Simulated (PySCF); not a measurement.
Gas-phase reaction: 3 (CH₃)₂Si + 5 C₃H₆ (propylene) = 3 ethylsilane + 3 C₅H₈ (cyclic)

Energies from PySCF, thermal terms from the rigid-rotor harmonic-oscillator model, ideal gas at 1 bar. † marks an energy on the PBE0/def2-TZVP geometry and frequencies; other levels use their own. MP2 and CCSD(T) freeze the core. 6-31G* has spherical d functions here. All species are closed-shell singlets. No R ln 2 is added for the mirror-image form of (CH₃)₂Si. (CH₃)₂Si: computed as isolated molecules; such fragments, hydroxides, amides, oligomers or adducts are transient or little studied in the gas. MP2 isn't extrapolated to the basis-set limit; its ΔH°(298 K) is -653.5 kJ in def2-SVP and -606.1 kJ in def2-TZVPP. CCSD(T) isn't extrapolated to the basis-set limit. The harmonic model lacks anharmonicity and excited electronic states, which grow with temperature; levels with a mode under 35 cm⁻¹ are left out. Internal rotation in (CH₃)₂Si, C₃H₆ (propylene), ethylsilane is treated as a harmonic vibration of one conformer, which makes the entropy rough.

```tsv
level	ΔE electronic, kJ	ΔH°(298 K), kJ	ΔS°(298 K), J/K	ΔG°(1000 K), kJ
CCSD(T)/def2-SVP†	-586	-585	-450	-123
HF/6-31G*	-534	-533	-472	-46
HF/def2-TZVP†	-504	-504	-450	-41
M06-2X/def2-TZVP†	-513	-512	-450	-50
MP2/def2-SVP†	-654	-653	-450	-191
MP2/def2-TZVPP†	-607	-606	-450	-143
PBE/def2-TZVP†	-516	-515	-450	-53
PBE0/def2-TZVP	-579	-578	-450	-115
LDA/def2-TZVP†	-673	-672	-450	-209
```
ΔH° is lowest at LDA/def2-TZVP† and highest at HF/def2-TZVP†. No reference value is set beside these.
